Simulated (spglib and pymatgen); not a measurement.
# Rb2LiVO4: one structure

This cell was written in a non-standard basis with a shifted origin.

```
CELL_PARAMETERS angstrom
     -5.25711    -2.83068     2.66426
      8.15180    11.24981     2.38651
      0.47979     6.17289    -2.10085
ATOMIC_POSITIONS crystal
  Li 0.71156 0.48259 0.03309
  Li 0.80914 0.98259 0.93551
  O  0.50733 0.59407 0.71644
  O  0.23633 0.09407 0.02920
  O  0.71545 0.09407 0.50832
  O  0.56542 0.90303 0.17923
  O  0.02821 0.59407 0.23732
  O  0.42542 0.23470 0.31923
  O  0.59950 0.73470 0.14515
  O  0.79616 0.40303 0.94849
  Rb 0.99121 0.90107 0.75344
  Rb 0.36645 0.40107 0.37820
  Rb 0.89446 0.26248 0.85019
  Rb 0.18602 0.76248 0.55863
  V  0.53774 0.20103 0.20691
  V  0.41984 0.70103 0.32481
```

**Question.** Reduce this cell to its standard setting and name the space group.

**Answer.** Orthorhombic, point group mm2, Pearson symbol oS32; the primitive cell holds 16 atoms. Sites, in one of the equivalent choices of origin:

Space group Cmc2₁ (No. 36); a = 5.8575 Å, b = 11.6911 Å, c = 7.8755 Å, α = 90.00°, β = 90.00°, γ = 90.00°

```csv
atom,site,symmetry,x,y,z
Rb,4a,m..,0.0000,0.6042,0.4507
Rb,4a,m..,0.0000,0.0624,0.0893
Li,4a,m..,0.0000,0.2012,0.6708
V,4a,m..,0.0000,0.3089,0.3892
O,8b,1,0.2396,0.3541,0.2823
O,4a,m..,0.0000,0.6346,0.0912
O,4a,m..,0.0000,0.1630,0.4229
```

The structure is the DFT-relaxed one (GGA, GGA+U or r2SCAN) of Materials Project entry mp-19123. By spglib and pymatgen, symprec 0.01 Å.
